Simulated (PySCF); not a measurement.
Gas-phase reaction: 2 GeHCl + H ⇌ GeCl₂ + GeH₃

Energies from PySCF (xtb for GFN2), thermal terms from the rigid-rotor harmonic-oscillator model, ideal gas at 1 bar. † marks an energy on the PBE0/def2-TZVP geometry and frequencies; other levels use their own. MP2 and CCSD(T) freeze the core. 6-31G* has spherical d functions here. Open shells (unrestricted): H (multiplicity 2), GeH₃ (multiplicity 2); the rest are closed-shell singlets. GFN2 has no spin-polarisation term. B3LYP is the form with VWN-RPA correlation. Ge: all electrons, no relativistic terms. GeHCl, GeH₃: computed as isolated molecules; such fragments, hydroxides, amides, oligomers or adducts are transient or little studied in the gas. MP2 isn't extrapolated to the basis-set limit; its ΔH°(298 K) is -267.8 kJ in def2-SVP and -271.3 kJ in def2-TZVPP. CCSD(T) isn't extrapolated to the basis-set limit; its ΔH°(298 K) is -262.6 kJ in def2-SVP and -269.4 kJ in def2-TZVPP. The harmonic model lacks anharmonicity and excited electronic states, which grow with temperature; levels with a mode under 35 cm⁻¹ are left out.

| level | ΔE electronic, kJ | ΔH°(298 K), kJ | ΔS°(298 K), J/K | ΔG°(600 K), kJ |
|---|---|---|---|---|
| B3LYP/def2-TZVP† | -274 | -256 | -118 | -184 |
| BLYP/def2-TZVP† | -261 | -244 | -118 | -172 |
| CCSD(T)/def2-TZVPP† | -287 | -269 | -118 | -197 |
| GFN2-xTB | -202 | -184 | -118 | -112 |
| HF/6-31G* | -245 | -227 | -120 | -154 |
| MP2/def2-SVP† | -286 | -268 | -118 | -196 |
| MP2/def2-TZVPP† | -289 | -271 | -118 | -199 |
| PBE0/def2-TZVP | -284 | -266 | -118 | -194 |
| LDA/def2-TZVP† | -311 | -293 | -118 | -221 |
| ωB97X-V/def2-TZVP† | -281 | -264 | -118 | -192 |
ΔH° is lowest at LDA/def2-TZVP† and highest at GFN2-xTB. No reference value is set beside these.
